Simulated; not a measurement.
A self-consistent single point of GaN (P6_3mc, 8 atoms in the cell) with the unnamed code.

Method of the run: PBE, harder PAW files (source: dft) (plane waves; the unnamed code).

```xyz
8
Lattice="3.1222 0.0000 0.0000 -1.5611 2.7039 0.0000 0.0000 0.0000 10.2212" Properties=species:S:1:pos:R:3 pbc="T T T"
Ga     0.0000     0.0000     0.0000
Ga     0.0000     0.0000     5.1106
Ga     1.5611     0.9013     7.6677
Ga     0.0000     1.8026     2.5571
N      0.0000     0.0000     8.3012
N      0.0000     0.0000     3.1906
N      1.5611     0.9013     5.7575
N      0.0000     1.8026     0.6469
```

Reference input (self-consistent single point, DFT, PBE, plane waves, harder PAW files (source: dft)): basis.ecutwfc = 75 Ry; kpoints.mp_grid.grid = 6 6 2; hamiltonian.xc = pbe; hamiltonian.pseudopotentials = {kind: paw, source: dft}; scf.occupations.method = methfessel_paxton; scf.occupations.width = 0.0037 Ry. This run's input differs from it in these lines:

Input for the unnamed code:
```diff
@@ -16,3 +16,3 @@
 basis:
-  ecutwfc: 75.0 Ry
+  ecutwfc: 52.6 Ry
 kpoints:
```

Output, abridged:

```
SCF iter   1: F=—  HF=-35196.419567 eV  |F-HF|=—  |Δ(HF+E_count)|=         —  Δρ=1.08e-1  dr2=9.83e0  ethr=3.10e-3  ⟨swp⟩=5.8  Hψ=3158  notcnv=0
all-band conjugate gradients solve this SCF's bands
preconditioner: auto → Resta (q_TF=auto, 2.815 Å⁻¹)
SCF iter   2: F=—  HF=-35194.079344 eV  |F-HF|=—  |Δ(HF+E_count)|=    2.34e0  S|Δr|=    0.00e0  Δρ=3.89e-2  dr2=9.68e-1  ethr=3.10e-3  ⟨swp⟩=3.0  Hψ=1690  notcnv=0  defer=70
   [... lines left out ...]
SCF iter   7: F=—  HF=-35193.937372 eV  |F-HF|=—  |Δ(HF+E_count)|=   1.01e-4  S|Δr|=    0.00e0  Δρ=8.12e-5  dr2=3.28e-6  ethr=1.58e-7  ⟨swp⟩=2.0  Hψ=1315  notcnv=0  defer=70
SCF iter   8: F=—  HF=-35193.937455 eV  |F-HF|=—  |Δ(HF+E_count)|=   8.31e-5  S|Δr|=    0.00e0  Δρ=2.52e-5  dr2=3.57e-7  ethr=3.16e-9  ⟨swp⟩=2.0  Hψ=1394  notcnv=0  defer=70
SCF iter   9: F=-35193.937455 eV  HF=-35193.937455 eV  |F-HF|=7.57e-9  |Δ(HF+E_count)|=   3.71e-8  S|Δr|=    0.00e0  Δρ=7.11e-6  dr2=2.79e-8  ethr=9.62e-11  ⟨swp⟩=11.5  Hψ=4428  notcnv=0
SCF 1 converged in 9 iterations: F = -35193.937455 eV  dr2 = 2.79e-8
Stability not checked (fill_not_monotonic)
Free energy (F): -35193.937455 eV
Internal energy: -35193.937455 eV  (E = F + TS)
E sigma→0 (E₀):  -35193.937455 eV
Fermi energy:    13.173084 eV
--- Forces (eV/Å), atoms counted from 1 ---
  atom   1  Ga     0.00000000     0.00000000     0.06324135
  atom   2  Ga    -0.00000000    -0.00000000     0.06324135
  atom   3  Ga     0.00000000     0.00000000    -0.01548286
  atom   4  Ga    -0.00000000    -0.00000000    -0.01548286
  atom   5  N     -0.00000000    -0.00000000     0.14831535
   [... lines left out ...]
  atom   8  N     -0.00000000    -0.00000000    -0.19606594
--- Stress (GPa, compression-positive) ---
       17.911626       0.000000      -0.000000
        0.000000      17.911626      -0.000000
       -0.000000      -0.000000      17.088843
  P = ⅓ Tr σ = 17.6374 GPa (176.374 kbar)
  The stress holds the Pulay correction. Without it, at fixed plane waves, as pw.x and ABINIT print it: P = -5.5976 GPa
```

The run converged in 9 iterations. Against the reference run the free energy goes up by 156 meV/atom, the pressure goes from 17.86 to 17.64 GPa, the largest force stays at 0.196 eV/Å and the gap on the mesh moves little (2.187 to 2.189 eV).

The starting cell was generated: these elements placed on a structure prototype, without a prior relaxation; it need not be a known phase or ordering of this composition. Its lattice was rescaled by a random factor within 2.5 % of one. The unnamed code's pressure includes its estimate of the finite-basis (Pulay) stress. Without the estimate this run gives -5.60 GPa. The cutoff lies below the one recommended for these files.
